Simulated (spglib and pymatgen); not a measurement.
Space group P6₃/mmc (No. 194); a = b = 6.730 Å, c = 12.115 Å, α = β = 90.00°, γ = 120.00°

```tsv
atom	site	symmetry	x	y	z
Nb	2b	-6m2	0.0000	0.0000	0.2500
Nb	6h	mm2	0.5070	0.0140	0.2500
Fe	2a	-3m.	0.0000	0.0000	0.0000
S	4f	3m.	0.6667	0.3333	0.1177
S	12k	.m.	0.1679	0.3358	0.1215
```

Task: Decompose the zone-centre vibrations into irreducible representations and say which are IR or Raman active.

Result: Point group 6/mmm, 26 atoms in the primitive cell, 78 modes. Γ = 4A1g + 2A2g + 5B1g + B2g + 5E1g + 7E2g + A1u + 6A2u + 2B1u + 5B2u + 8E1u + 6E2u. Acoustic: A2u + E1u. IR active: 5A2u + 7E1u. Raman active: 4A1g + 5E1g + 7E2g. Silent: 2A2g + 5B1g + B2g + A1u + 2B1u + 5B2u + 6E2u. (Labels as in phonopy's character tables, standard setting.)

Structure: Materials Project mp-1193686, relaxed with DFT. Analysis: spglib and pymatgen, 0.01 Å.
